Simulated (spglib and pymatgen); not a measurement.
```cif
data_Cu2Nd6Se14Si2
_chemical_formula_sum 'Nd6 Si2 Cu2 Se14'
_space_group_name_H-M_alt 'P63'
_space_group_IT_number 173
_space_group_name_Hall 'P 6c'
_cell_length_a 10.61918
_cell_length_b 10.61918
_cell_length_c 6.08215
_cell_angle_alpha 90.000
_cell_angle_beta 90.000
_cell_angle_gamma 120.000
loop_
_atom_site_label
_atom_site_type_symbol
_atom_site_symmetry_multiplicity
_atom_site_Wyckoff_symbol
_atom_site_fract_x
_atom_site_fract_y
_atom_site_fract_z
_atom_site_occupancy
Nd1 Nd 6 c 0.35586 0.22878 0.24869 1
Si1 Si 2 b 0.33333 0.66667 0.33565 1
Cu1 Cu 2 a 0.00000 0.00000 0.22043 1
Se1 Se 2 b 0.66667 0.33333 0.46229 1
Se2 Se 6 c 0.09072 0.25618 0.23441 1
Se3 Se 6 c 0.10539 0.58414 0.48290 1
```

**Question.** Which lines does a powder of this crystal give with Ag Kα radiation (λ = 0.560885 Å)?

**Answer.** Simulated powder pattern, Ag Kα, λ = 0.560885 Å (kinematic, ideal powder, no thermal factors, no anomalous dispersion; the 30 strongest lines at most, above 1 %, up to 2θ = 30°):

| 2θ (°) | I/Imax (%) | hkl |
|---|---|---|
| 3.49 | 20 | (1 0 -1 0) |
| 6.34 | 24 | (1 0 -1 1) |
| 8.04 | 26 | (1 1 -2 1) |
| 8.77 | 43 | (2 0 -2 1) |
| 9.26 | 19 | (1 2 -3 0)+(2 1 -3 0) |
| 10.58 | 27 | (0002) |
| 10.66 | 71 | (1 2 -3 1)+(2 1 -3 1) |
| 11.15 | 78 | (1 0 -1 2) |
| 11.76 | 67 | (3 0 -3 1) |
| 12.13 | 72 | (2 2 -4 0) |
| 12.20 | 20 | (1 1 -2 2) |
| 12.62 | 100 | (1 3 -4 0)+(3 1 -4 0) |
| 12.70 | 48 | (2 0 -2 2) |
| 13.69 | 66 | (3 1 -4 1)+(1 3 -4 1) |
| 14.08 | 74 | (1 2 -3 2)+(2 1 -3 2) |
| 16.12 | 30 | (2 2 -4 2) |
| 16.18 | 18 | (3 2 -5 1)+(2 3 -5 1) |
| 16.50 | 37 | (1 3 -4 2)+(3 1 -4 2) |
| 16.92 | 31 | (1 4 -5 1)+(4 1 -5 1) |
| 18.33 | 18 | (5 0 -5 1) |
| 18.43 | 20 | (1 2 -3 3)+(2 1 -3 3) |
| 18.62 | 21 | (2 3 -5 2)+(3 2 -5 2) |
| 20.36 | 21 | (3 1 -4 3)+(1 3 -4 3) |
| 21.26 | 29 | (0004)+(4 0 -4 3) |
| 22.28 | 31 | (5 1 -6 2)+(1 5 -6 2) |
| 23.68 | 31 | (1 6 -7 1)+(6 1 -7 1) |
| 24.54 | 22 | (2 2 -4 4)+(4 2 -6 3) |
| 24.80 | 30 | (1 3 -4 4)+(3 1 -4 4) |
| 25.23 | 23 | (5 3 -8 1)+(7 0 -7 1) |
| 28.14 | 18 | (1 6 -7 3)+(6 1 -7 3) |

The structure is the DFT-relaxed one (GGA, GGA+U or r2SCAN) of Materials Project entry mp-641534. (spglib and pymatgen; tolerance 0.01 Å.)
